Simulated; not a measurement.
## C (diamond structure), cut as (110) film, 6 layers, monohydride, C12H4: gap against strain

Method: PBE (plane waves to 420 eV, PAW).

Model cells with vacuum, atoms relaxed in the symmetry of the start, in-plane lattice strained and held; no spin polarisation, no spin-orbit coupling. All 7 runs at hand. Cells whose bonds changed on relaxing and cells without a resolved gap are not counted.

```csv
strain ε (%),Kohn-Sham gap (eV),fit,residual
-4.0,1.661,1.662,-0.001
-2.0,1.943,1.940,0.003
-1.0,2.060,2.057,0.003
0.0,2.154,2.159,-0.005
2.0,2.320,2.319,0.001
4.0,2.420,2.420,0.000
```

Least squares on these 6 rows with a + b·ε + c·ε² gives a = 2.159, b = 0.09468, c = -0.007391; the standard error (residuals over rows less coefficients) is 0.0039 eV. It is the least of the forms tried; the others: a + b·ε, 0.0601 eV.

### Question
One run of the series is withheld: strain ε (%) 1.0. What does the fit predict for it, and what does the run give?

### Answer
The fit gives 2.247 eV; the run gives 2.240 eV. The fit is high by 0.007 eV, within twice its standard error.
